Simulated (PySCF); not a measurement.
Gas-phase reaction: 2 LiH ⇌ Li2 + 2 H

Method: PySCF energies (xtb for GFN2) plus ideal-gas RRHO corrections (1 bar). Table values come from the NASA 1993 polynomials. After a fit of one offset per element over all species, the range-separated, M06-2X, PBE0/def2-QZVP and CCSD(T)/def2-TZVPP enthalpies, where run, lie to one side of the table for Li2 (-29 kJ/mol): a fault of the table's entry, another state or a shared error of the levels is possible; this was not checked at source. † marks an energy on the PBE0/def2-TZVP geometry and frequencies; other levels use their own. MP2 freezes the core. Open shells (unrestricted): H (multiplicity 2); the rest are closed-shell singlets. GFN2 has no spin-polarisation term. For Li the outer core is correlated in a valence basis, which is rough. MP2 isn't extrapolated to the basis-set limit; its ΔH°(298 K) is 322.4 kJ in def2-SVP and 345.5 kJ in def2-TZVPP. The harmonic model lacks anharmonicity and excited electronic states, which grow with temperature; levels with a mode under 35 cm⁻¹ are left out. The table's entry may be an old estimate for LiH, Li2 (not checked at source).

ΔH° and ΔS° at 298 K: table 371 kJ, 85 J/K; BLYP/def2-TZVP† 386 kJ, 85 J/K; GFN2-xTB 748 kJ, 87 J/K; HF/def2-TZVP† 252 kJ, 85 J/K; M06-2X/def2-TZVP† 359 kJ, 85 J/K; MP2/def2-SVP† 322 kJ, 85 J/K.

**Question.** With the heat capacities included, give log10 K at 500, 600, 1000, 1600, 1800 K for each.

**Answer.** 
```
T (K)  table  BLYP/def2-TZVP†  GFN2-xTB  HF/def2-TZVP†  M06-2X/def2-TZVP†  MP2/def2-SVP†
-----  -----  ---------------  --------  -------------  -----------------  -------------
500    -34.2            -35.8     -73.5          -21.8              -33.0          -29.1
600    -27.7            -29.0     -60.4          -17.3              -26.7          -23.4
1000   -14.5            -15.3     -34.1           -8.3              -13.9          -12.0
1600    -7.1             -7.5     -19.3           -3.1               -6.6           -5.4
1800    -5.7             -6.1     -16.5           -2.2               -5.3           -4.2
```
Ten kJ in ΔG° is worth 1.04 decades in K at 500 K and 0.29 at 1800 K. Holding ΔH° and ΔS° at their 298 K values would give -6.3 (table), -6.7 (BLYP/def2-TZVP†), -17.2 (GFN2-xTB) at 1800 K.
